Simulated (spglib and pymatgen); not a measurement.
Space group I4/mmm (No. 139); a = b = 4.127 Å, c = 20.952 Å, α = β = γ = 90.00°

```tsv
atom	site	symmetry	x	y	z
Sr	4e	4mm	0.0000	0.0000	0.3165
Ti	4c	mmm.	0.0000	0.5000	0.0000
Sb	4e	4mm	0.0000	0.0000	0.0957
O	2b	4/mmm	0.0000	0.0000	0.5000
F	4d	-4m2	0.0000	0.5000	0.2500
```

Problem. Which lines does a powder of this crystal give with Cu Kα radiation (λ = 1.54184 Å)?

Solution. Simulated powder pattern, Cu Kα, λ = 1.54184 Å (kinematic, ideal powder, no thermal factors, no anomalous dispersion; the 30 strongest lines at most, above 1 %, up to 2θ = 90°):

```json
[
 {"2θ (°)": "8.44", "d (Å)": "10.476", "I/Imax (%)": "6.1", "hkl": "(002)"},
 {"2θ (°)": "21.95", "d (Å)": "4.049", "I/Imax (%)": "16", "hkl": "(101)"},
 {"2θ (°)": "25.06", "d (Å)": "3.553", "I/Imax (%)": "8.6", "hkl": "(103)"},
 {"2θ (°)": "30.40", "d (Å)": "2.940", "I/Imax (%)": "100", "hkl": "(105)"},
 {"2θ (°)": "30.64", "d (Å)": "2.918", "I/Imax (%)": "26", "hkl": "(110)"},
 {"2θ (°)": "35.21", "d (Å)": "2.549", "I/Imax (%)": "40", "hkl": "(114)"},
 {"2θ (°)": "37.10", "d (Å)": "2.423", "I/Imax (%)": "3.1", "hkl": "(107)"},
 {"2θ (°)": "40.28", "d (Å)": "2.239", "I/Imax (%)": "3.5", "hkl": "(116)"},
 {"2θ (°)": "43.18", "d (Å)": "2.095", "I/Imax (%)": "8.7", "hkl": "(0 0 10)"},
 {"2θ (°)": "43.88", "d (Å)": "2.063", "I/Imax (%)": "34", "hkl": "(200)"},
 {"2θ (°)": "44.69", "d (Å)": "2.028", "I/Imax (%)": "12", "hkl": "(109)"},
 {"2θ (°)": "46.60", "d (Å)": "1.949", "I/Imax (%)": "13", "hkl": "(118)"},
 {"2θ (°)": "49.58", "d (Å)": "1.838", "I/Imax (%)": "3.8", "hkl": "(211)"},
 {"2θ (°)": "52.40", "d (Å)": "1.746", "I/Imax (%)": "3.6", "hkl": "(0 0 12)"},
 {"2θ (°)": "53.87", "d (Å)": "1.702", "I/Imax (%)": "9.2", "hkl": "(1 1 10)"},
 {"2θ (°)": "54.31", "d (Å)": "1.689", "I/Imax (%)": "38", "hkl": "(215)"},
 {"2θ (°)": "63.25", "d (Å)": "1.470", "I/Imax (%)": "11", "hkl": "(2 0 10)"},
 {"2θ (°)": "63.79", "d (Å)": "1.459", "I/Imax (%)": "11", "hkl": "(220)"},
 {"2θ (°)": "64.42", "d (Å)": "1.446", "I/Imax (%)": "8.0", "hkl": "(219)"},
 {"2θ (°)": "70.68", "d (Å)": "1.333", "I/Imax (%)": "5.4", "hkl": "(2 0 12)"},
 {"2θ (°)": "70.75", "d (Å)": "1.332", "I/Imax (%)": "5.6", "hkl": "(1 1 14)"},
 {"2θ (°)": "72.29", "d (Å)": "1.307", "I/Imax (%)": "7.8", "hkl": "(305)"},
 {"2θ (°)": "72.42", "d (Å)": "1.305", "I/Imax (%)": "4.7", "hkl": "(310)"},
 {"2θ (°)": "75.00", "d (Å)": "1.266", "I/Imax (%)": "7.7", "hkl": "(314)"},
 {"2θ (°)": "80.16", "d (Å)": "1.197", "I/Imax (%)": "5.5", "hkl": "(2 2 10)"},
 {"2θ (°)": "81.51", "d (Å)": "1.181", "I/Imax (%)": "3.3", "hkl": "(1 0 17)"},
 {"2θ (°)": "82.60", "d (Å)": "1.168", "I/Imax (%)": "4.3", "hkl": "(318)"},
 {"2θ (°)": "87.60", "d (Å)": "1.114", "I/Imax (%)": "3.3", "hkl": "(2 1 15)"},
 {"2θ (°)": "88.21", "d (Å)": "1.108", "I/Imax (%)": "4.5", "hkl": "(3 1 10)"},
 {"2θ (°)": "88.57", "d (Å)": "1.104", "I/Imax (%)": "9.5", "hkl": "(325)"}
]
```

Coordinates from mp-1079717 of the Materials Project (computed, not measured). (spglib and pymatgen; tolerance 0.01 Å.)
